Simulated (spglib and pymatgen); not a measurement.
# NdTe structure problem

```
CELL_PARAMETERS angstrom
      0.00000     3.18229     3.18229
      3.18229     0.00000     3.18229
      3.18229     3.18229     0.00000
ATOMIC_POSITIONS crystal
  Nd 0.00000 0.00000 0.00000
  Te 0.50000 0.50000 0.50000
```

Compute the reciprocal basis b1, b2, b3 (a_i·b_j = 2π δ_ij).

rows in 1/Å:
```
-0.9872   0.9872   0.9872
 0.9872  -0.9872   0.9872
 0.9872   0.9872  -0.9872
```

Zone volume 3.848 Å⁻³.

Reduce the Γ-centred 9×9×9 Monkhorst–Pack mesh by symmetry and time reversal: how many points are left?

35 of 729.

Which high-symmetry points and path would a band plot use?

One answer among several that fit: the path of Hinuma et al. (seekpath, lattice type cF2): Γ–X, X–U, K–Γ, Γ–L, L–W, W–X.

| point | k1 | k2 | k3 |
|---|---|---|---|
| Γ | 0.0000 | 0.0000 | 0.0000 |
| X | 0.5000 | 0.0000 | 0.5000 |
| U | 0.6250 | 0.2500 | 0.6250 |
| K | 0.3750 | 0.3750 | 0.7500 |
| L | 0.5000 | 0.5000 | 0.5000 |
| W | 0.5000 | 0.2500 | 0.7500 |

Coordinates from mp-570 of the Materials Project (computed, not measured). (spglib and pymatgen; tolerance 0.01 Å.)
